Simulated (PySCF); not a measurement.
Ge2H5, SMILES [GeH2][GeH3] (connectivity only; charge and spin as stated), charge +1, multiplicity 1.

The structure is a stationary point at B3LYP-D3(BJ)/def2-TZVP. The multiplicity is an assumed one; other spin states were not compared. The isomer is the one that the SMILES or the coordinates give; other isomers of the formula were not compared.

Computed with PBE0/def2-TZVPD run with PySCF.

Symmetry labels are those of the subgroup Cs that the program uses (full group Cs).

Computed valence orbital energies around the gap with their symmetry:
| orbital | symmetry | energy (eV) |
|---|---|---|
| HOMO−7 | A' | -39.09 |
| HOMO−6 | A" | -39.08 |
| HOMO−5 | A' | -22.00 |
| HOMO−4 | A' | -20.16 |
| HOMO−3 | A" | -15.98 |
| HOMO−2 | A' | -15.16 |
| HOMO−1 | A" | -15.00 |
| HOMO | A' | -14.23 |
| LUMO | A' | -9.10 |
| LUMO+1 | A' | -5.86 |
| LUMO+2 | A" | -4.77 |
| LUMO+3 | A' | -4.47 |
